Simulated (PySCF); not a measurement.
NiO₂, SMILES [O]=[Ni]=[O], multiplicity 1.

The structure is a stationary point at B3LYP-D3(BJ)/def2-TZVP. A frequency run showed that this geometry is not a minimum. The spin state was assumed, not searched.

Computed with PySCF with TDA-B3LYP/def2-TZVPD.

Vertical excitations; the highest root listed may be one member of a degenerate set. The molecule is in vacuum. State labels are in the subgroup D2h.

**Question.** List the lowest excited states. (The exact figures need the calculation; the answer reports its results.)

**Answer.** 
| state | symmetry | energy (eV) | λ (nm) | f | main pairs |
|---|---|---|---|---|---|
| S1 | B3g | 0.47 | 2620 | 0.000 | HOMO→LUMO (degenerate set) |
| S2 | B2g | 0.47 | 2620 | 0.000 | HOMO→LUMO+1 (degenerate set) |
| S3 | Au | 1.88 | 661 | 0.000 | HOMO−2→LUMO 50 %, HOMO−1→LUMO+1 50 % |
| S4 | B2g | 1.98 | 625 | 0.000 | HOMO−4→LUMO+1, HOMO−5→LUMO (degenerate set) |
| S5 | B3g | 1.98 | 625 | 0.000 | HOMO−4→LUMO, HOMO−5→LUMO+1 (degenerate set) |
| S6 | Au | 2.31 | 537 | 0.000 | HOMO−1→LUMO+1, HOMO−2→LUMO (degenerate set) |
| S7 | B1u | 2.31 | 537 | 0.000 | HOMO−2→LUMO+1, HOMO−1→LUMO (degenerate set) |
| S8 | B2u | 2.49 | 498 | 0.002 | HOMO−3→LUMO (degenerate set) |
| S9 | B3u | 2.49 | 498 | 0.002 | HOMO−3→LUMO+1 (degenerate set) |
| S10 | B2g | 2.93 | 423 | 0.000 | HOMO−5→LUMO 49 %, HOMO−4→LUMO+1 49 % |
| T1 | B1u | 0.81 | 1534 | 0 | HOMO−1→LUMO 50 %, HOMO−2→LUMO+1 50 % |
| T2 | Au | 1.22 | 1018 | 0 | HOMO−2→LUMO, HOMO−1→LUMO+1 (degenerate set) |
| T3 | B1u | 1.22 | 1018 | 0 | HOMO−2→LUMO+1, HOMO−1→LUMO (degenerate set) |
| T4 | B2g | 1.44 | 861 | 0 | HOMO−4→LUMO+1 50 %, HOMO−5→LUMO 50 % |
Triplets are in the Tamm–Dancoff approximation.
